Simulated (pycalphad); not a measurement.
Source of the numbers: pycalphad with the COST 507 light-alloy database (1999); pressure 1 atm. The data set is of 1999 and partly superseded. Diffusion is slow at the low end, where real alloys seldom reach equilibrium.

**Question.** How does the equilibrium phase assembly of Ti-28.11Fe (wt.%) change on cooling from 1877 °C to 237 °C?

**Answer.** 
| T (°C) | phases above | phases below |
|---|---|---|
| 1142.4 | liquid | bcc + liquid |
| 1076.1 | bcc + liquid | bcc + FETI |
| 576.3 | bcc + FETI | FETI + hcp |
Changes were sought between steps of 40 K, so a narrower field can be missed.

Database names, with the compositions (at.%) that they take in these runs: FETI: Ti 50 Fe 50.
